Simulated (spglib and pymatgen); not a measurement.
## Na2Nb4O11 in R-3c

Space group R-3c, hexagonal axes (No. 167); a = 6.308 Å, b = 6.308 Å, c = 37.259 Å, α = 90.00°, β = 90.00°, γ = 120.00°

```csv
atom,site,symmetry,x,y,z
Na,12c,3.,0.0000,0.0000,0.1675
Nb,18e,.2,0.3628,0.3628,0.7500
Nb,6b,-3.,0.0000,0.0000,0.0000
O,36f,1,0.2455,0.2766,0.0317
O,18e,.2,0.2469,0.2469,0.2500
O,12c,3.,0.0000,0.0000,0.0952
```

How many optical modes are there at Γ, of which symmetry, and which show in IR and Raman spectra?

Point group -3m, 34 atoms in the primitive cell, 102 modes. Γ = 7A1g + 9A2g + 16Eg + 8A1u + 10A2u + 18Eu. Acoustic: A2u + Eu. IR active: 9A2u + 17Eu. Raman active: 7A1g + 16Eg. Silent: 9A2g + 8A1u. (Labels as in phonopy's character tables, standard setting.)

Structure: Materials Project mp-540706, relaxed with DFT. (spglib and pymatgen; tolerance 0.01 Å.)
